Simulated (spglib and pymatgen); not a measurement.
**SrMnO3: a form to analyse**

The cell below is in an arbitrary setting: basis, origin, orientation and order of atoms are not standard.

```yaml
crystal:
  lattice:
    - [9.80672, 2.59182, 3.74337]
    - [6.83862, 6.23289, 0.81978]
    - [2.46086, -3.80886, 8.43077]
  atoms:
    - { symbol: Mn, position: [0.11830, 0.13779, 0.31642] }
    - { symbol: Mn, position: [0.19218, 0.56391, 0.94422] }
    - { symbol: Mn, position: [0.11830, 0.91347, 0.98116] }
    - { symbol: Mn, position: [0.19218, 0.33959, 0.27948] }
    - { symbol: O, position: [0.15524, 0.73869, 0.81025] }
    - { symbol: O, position: [0.76114, 0.86146, 0.07652] }
    - { symbol: O, position: [0.70299, 0.17361, 0.26494] }
    - { symbol: O, position: [0.76114, 0.90412, 0.57822] }
    - { symbol: O, position: [0.54934, 0.57326, 0.18412] }
    - { symbol: O, position: [0.26354, 0.38039, 0.07617] }
    - { symbol: O, position: [0.70299, 0.70827, 0.44795] }
    - { symbol: O, position: [0.04694, 0.09699, 0.18447] }
    - { symbol: O, position: [0.15524, 0.23869, 0.45039] }
    - { symbol: O, position: [0.60749, 0.76911, 0.99570] }
    - { symbol: O, position: [0.54934, 0.61592, 0.68242] }
    - { symbol: O, position: [0.60749, 0.30377, 0.81269] }
    - { symbol: Sr, position: [0.19508, 0.44885, 0.61040] }
    - { symbol: Sr, position: [0.15524, 0.73869, 0.29167] }
    - { symbol: Sr, position: [0.11540, 0.02853, 0.65024] }
    - { symbol: Sr, position: [0.15524, 0.23869, 0.96897] }
```

Q: Find the space group, the conventional cell and the occupied Wyckoff positions.

A: Orthorhombic, point group 222, Pearson symbol oS40; the primitive cell holds 20 atoms. Sites, in one of the equivalent choices of origin:

Space group C222₁ (No. 20); a = 5.5513 Å, b = 9.5729 Å, c = 9.2891 Å, α = β = γ = 90.00°

```csv
atom,site,symmetry,x,y,z
Sr,4b,.2.,0.0000,0.6614,0.2500
Sr,4a,2..,0.9801,0.0000,0.0000
Mn,8c,1,0.0185,0.3324,0.3878
O,8c,1,0.2261,0.4085,0.2327
O,4b,.2.,0.0000,0.1799,0.2500
O,8c,1,0.1970,0.7509,0.0213
O,4a,2..,0.4459,0.0000,0.0000
```

The structure is the DFT-relaxed one (GGA, GGA+U or r2SCAN) of Materials Project entry mp-559975. By spglib and pymatgen, symprec 0.01 Å.
